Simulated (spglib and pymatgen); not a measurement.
```cif
data_Bi2Br2O2
_chemical_formula_sum 'Bi2 Br2 O2'
_space_group_name_H-M_alt 'P4/nmm :1'
_space_group_IT_number 129
_space_group_name_Hall 'P 4ab 2ab -1ab'
_cell_length_a 3.92783
_cell_length_b 3.92783
_cell_length_c 8.39432
_cell_angle_alpha 90.000
_cell_angle_beta 90.000
_cell_angle_gamma 90.000
loop_
_space_group_symop_operation_xyz
  'x, y, z'
  '-y+1/2, x+1/2, z'
  '-x, -y, z'
  'y+1/2, -x+1/2, z'
  'x+1/2, -y+1/2, -z'
  '-y, -x, -z'
  '-x+1/2, y+1/2, -z'
  'y, x, -z'
  '-x+1/2, -y+1/2, -z'
  'y, -x, -z'
  'x+1/2, y+1/2, -z'
  '-y, x, -z'
  '-x, y, z'
  'y+1/2, x+1/2, z'
  'x, -y, z'
  '-y+1/2, -x+1/2, z'
loop_
_atom_site_label
_atom_site_type_symbol
_atom_site_symmetry_multiplicity
_atom_site_Wyckoff_symbol
_atom_site_fract_x
_atom_site_fract_y
_atom_site_fract_z
_atom_site_occupancy
Bi1 Bi 2 c 0.50000 0.00000 0.14856 1
Br1 Br 2 c 0.00000 0.50000 0.33471 1
O1 O 2 a 0.00000 0.00000 0.00000 1
```

Q: What layers does a cut along (001) meet, and what is the surface unit cell?

A: Surface mesh 3.928 Å × 3.928 Å, angle 90.0°, area 15.43 Å². The stacking repeats (up to a lateral shift) every 8.394 Å. Layers (atoms within 0.1 Å grouped), per mesh:

```
layer  height (Å)  atoms  gap to next (Å)
-----  ----------  -----  ---------------
1            0.00     Br             1.56
2            1.56     Bi             1.25
3            2.81     O2             1.25
4            4.06     Bi             1.56
5            5.62     Br             2.77
```

Structure: Materials Project mp-23072, relaxed with DFT. By spglib and pymatgen, symprec 0.01 Å.
